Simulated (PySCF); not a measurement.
Gas-phase reaction: 4 CH₃SiH = i-Si₄H₁₀ + C₄H₆ (butadiene)

Method: PySCF energies plus ideal-gas RRHO corrections (1 bar). † marks an energy on the PBE0/def2-TZVP geometry and frequencies; other levels use their own. MP2 and CCSD(T) freeze the core. 6-31G* has spherical d functions here. All species are closed-shell singlets. B3LYP is the form with VWN-RPA correlation. CH₃SiH: computed as isolated molecules; such fragments, hydroxides, amides, oligomers or adducts are transient or little studied in the gas. MP2 isn't extrapolated to the basis-set limit; its ΔH°(298 K) is -609.5 kJ in def2-SVP and -605.0 kJ in def2-TZVPP. CCSD(T) isn't extrapolated to the basis-set limit. The harmonic model lacks anharmonicity and excited electronic states, which grow with temperature; levels with a mode under 35 cm⁻¹ are left out. Internal rotation in CH₃SiH, i-Si₄H₁₀, C₄H₆ (butadiene) is treated as a harmonic vibration of one conformer, which makes the entropy rough.

ΔH° and ΔS° at 298 K: B3LYP/def2-TZVP† -555 kJ, -359 J/K; CCSD(T)/def2-SVP† -574 kJ, -359 J/K; HF/6-31G* -532 kJ, -351 J/K; HF/def2-TZVP† -559 kJ, -359 J/K; MP2/def2-TZVPP† -605 kJ, -359 J/K; PBE/def2-SVP -611 kJ, -366 J/K.

### Question
With the heat capacities included, give log10 K (1 bar) at 500, 800, 1000, 1400, 2000 K from B3LYP/def2-TZVP†, CCSD(T)/def2-SVP†, HF/6-31G*, HF/def2-TZVP†, MP2/def2-TZVPP†, PBE/def2-SVP.

### Answer
```tsv
T (K)	B3LYP/def2-TZVP†	CCSD(T)/def2-SVP†	HF/6-31G*	HF/def2-TZVP†	MP2/def2-TZVPP†	PBE/def2-SVP
500	39.3	41.2	37.3	39.7	44.5	44.8
800	17.8	19.0	16.7	18.1	21.0	21.1
1000	10.7	11.7	9.9	11.0	13.3	13.3
1400	2.8	3.5	2.3	3.0	4.7	4.6
2000	-2.9	-2.4	-3.1	-2.8	-1.6	-1.7
```
